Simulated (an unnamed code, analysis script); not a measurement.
Computed results, one entry a study.

## CrBr2: which texture of moments is lowest

It takes space group C2/m (No. 12, monoclinic). The conventional cell has a = 7.489 Å, b = 3.662 Å, c = 6.507 Å, α = 90.00°, β = 96.41°, γ = 90.00°. Nearest to Cr lie 6 Br at 2.55 to 3.20 Å. Nearest to Br lie 3 Cr at 2.55 to 3.20 Å. Farther neighbours and most contacts between anions are not listed.

- method: PBE with U = 3.5 eV on Cr d, PAW set soft_2; spinors, patterns of moment directions started one by one (and 2 further levels or steps)
- program: the unnamed code and analysis script 1
- settings of one run: cutoff 420 eV, 4×4×4 k-mesh, Fermi-Dirac occupations, smearing width 0.05 eV, patterns started 5
- cost: 8 runs, 55 min in all on 2 threads of Arm Neoverse V1, shared host (the runs of this entry)
- notes: Without spin–orbit coupling only the angles between moments count. Only the listed patterns were tried.
- lowest state found: coplanar compensated
- mean cosine between nearest magnetic neighbours there: -0.5
- net moment of the lowest state: 0.207 μB a cell
- mean moment in the lowest state: 3.58 μB

The lowest state found is coplanar compensated, reached from the start «120 degrees in the xy plane», 0.484 meV a magnetic atom under the next one (ferrimagnetic). The lowest collinear state among those run (ferrimagnetic) lies 0.484 meV a magnetic atom above a non-collinear one.

[Hosts, paths, dates, database ids (printed as entryN), source tags and the programs' standing remarks are cut or masked in the printed files.]
